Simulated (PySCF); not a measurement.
C10H12Mo, singlet at its GFN2-xTB optimised geometry (Å):

```
23

Mo     0.0320     0.4248     0.0000
C      1.1502     0.8695     1.9146
C      1.2741     2.0674     1.1595
C      2.0385     1.7880     0.0000
C      2.3664     0.4248     0.0000
C      1.8281    -0.1496     1.1893
H      0.8143     0.8097     2.9392
H      1.0030     3.0615     1.4998
H      2.3781     2.5268    -0.7162
H      3.0396    -0.0617    -0.6908
H      2.1213    -1.1071     1.6037
C     -0.2712    -1.3388    -1.3766
C     -1.5463    -0.7068    -1.3253
C     -2.0497    -0.8236    -0.0049
C     -1.0930    -1.4783     0.7790
C      0.0082    -1.8088    -0.0642
H      0.2542    -1.6119    -2.2797
H     -2.1273    -0.3850    -2.1837
H     -3.0396    -0.5210     0.3143
H     -1.2291    -1.8045     1.7999
H      0.7823    -2.5268     0.1801
H     -0.0884     1.3594    -1.2666
H     -1.0739     1.4530     0.4609
```

Calculation: PBE0/def2-SVP, def2 effective core potentials past Kr (PySCF 2.14.0). The core electrons that the potentials of Mo replace are not part of the density. Cells within 0.4 Å of a nucleus heavier than hydrogen are left out (blank, or x).

Map of the Laplacian of the electron density (e/bohr⁵) on the plane z = 0.8 Å:

```
|55555555555555555555555555555|
|55555555555555555555555555555|
|55555555555555555555555555555|
|55555555555555555555555555555|
|55555555555555555555555555555|
|55555555555555555555555555555|
|55555555555555555555555555555|
|55555555555555555555555555555|
|55555555555555555535555555555|
|55555555555555554x03555555555|
|55555555555445555555555555555|
|55555555555455665666655555555|
|55555555555557986666655555555|
|55555555555567996664455555555|
|55555555555557986542355555555|
|55555555555555665544555555555|
|55555555555555555555555555555|
|55555555553x75555555555555555|
|55555555554xx4555555555555555|
|55555555555445555555555555555|
|55555555555555555555555555555|
|55555555555555555555555555555|
|55555555555555555555555555555|
|55555555555555555555555555555|
|55555555555555555555555555555|
|55555555555555555555555555555|
|55555555555555555555555555555|
|55555555555555555555555555555|
|55555555555555555555555555555|
```
Scale: ten equal steps from -0.985 (start of '0') to 0.963 (end of '9'), in the order '0123456789'; x runs from -5.50 to 5.50, y from -5.50 (bottom) to 5.50 (top).
